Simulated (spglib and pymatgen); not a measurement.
## CePt2Au3 in Imm2

Space group Imm2 (No. 44); a = 5.455 Å, b = 5.513 Å, c = 7.664 Å, α = β = γ = 90.00°

| atom | site | symmetry | x | y | z |
|---|---|---|---|---|---|
| Ce | 2a | mm2 | 0.0000 | 0.0000 | 0.9938 |
| Pt | 4d | m.. | 0.0000 | 0.2492 | 0.6257 |
| Au | 4c | .m. | 0.2487 | 0.0000 | 0.3770 |
| Au | 2b | mm2 | 0.0000 | 0.5000 | 0.2509 |

Question: List all atoms of the conventional cell.

Answer: 12 atoms, in fractional coordinates:

```json
[
 {"atom": "Ce", "x": "0.0000", "y": "0.0000", "z": "0.9938"},
 {"atom": "Ce", "x": "0.5000", "y": "0.5000", "z": "0.4938"},
 {"atom": "Pt", "x": "0.0000", "y": "0.2492", "z": "0.6257"},
 {"atom": "Pt", "x": "0.0000", "y": "0.7508", "z": "0.6257"},
 {"atom": "Pt", "x": "0.5000", "y": "0.2508", "z": "0.1257"},
 {"atom": "Pt", "x": "0.5000", "y": "0.7492", "z": "0.1257"},
 {"atom": "Au", "x": "0.2487", "y": "0.0000", "z": "0.3770"},
 {"atom": "Au", "x": "0.2513", "y": "0.5000", "z": "0.8770"},
 {"atom": "Au", "x": "0.7487", "y": "0.5000", "z": "0.8770"},
 {"atom": "Au", "x": "0.7513", "y": "0.0000", "z": "0.3770"},
 {"atom": "Au", "x": "0.0000", "y": "0.5000", "z": "0.2509"},
 {"atom": "Au", "x": "0.5000", "y": "0.0000", "z": "0.7509"}
]
```

Structure: Materials Project mp-1226653, relaxed with DFT. By spglib and pymatgen, symprec 0.01 Å.
